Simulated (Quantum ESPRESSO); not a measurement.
```
CELL_PARAMETERS angstrom
      0.00000     4.54414     4.54414
      4.54414     0.00000     4.54414
      4.54414     4.54414     0.00000
ATOMIC_POSITIONS crystal
  K  0.75000 0.75000 0.75000
  K  0.25000 0.25000 0.25000
  Rb 0.50000 0.50000 0.50000
  Ga 0.00000 0.00000 0.00000
  F  0.78834 0.21166 0.21166
  F  0.21166 0.78834 0.78834
  F  0.21166 0.78834 0.21166
  F  0.78834 0.21166 0.78834
  F  0.21166 0.21166 0.78834
  F  0.78834 0.78834 0.21166
```
The cell comes from the Materials Project (a computed structure). It is K2RbGaF6 in Fm-3m; whether this form has been observed was not checked. Stability against distortions was not tested.

With PBE (a modified build of Quantum ESPRESSO; gradients by PAW reconstruction on its ground state; JTH PAW datasets, 22.5 Ha):

```csv
quantity,PBE
Vzz F (a.u.),0.805
```

Cores are frozen. Against all-electron runs on small test molecules, this scheme's |Vzz| missed by −6 to +4 % (−29 % in KF) on F.

Q: What does the LDA, on its own JTH datasets and the same geometry, give?

A: 
```json
[
 {"quantity": "Vzz F (a.u.)", "LDA": "0.817", "LDA − PBE": "+0.012"}
]
```

As single numbers, gradients under 0.02 a.u. lie near what cutoff and mesh leave (some 0.003 a.u. in our sweeps).
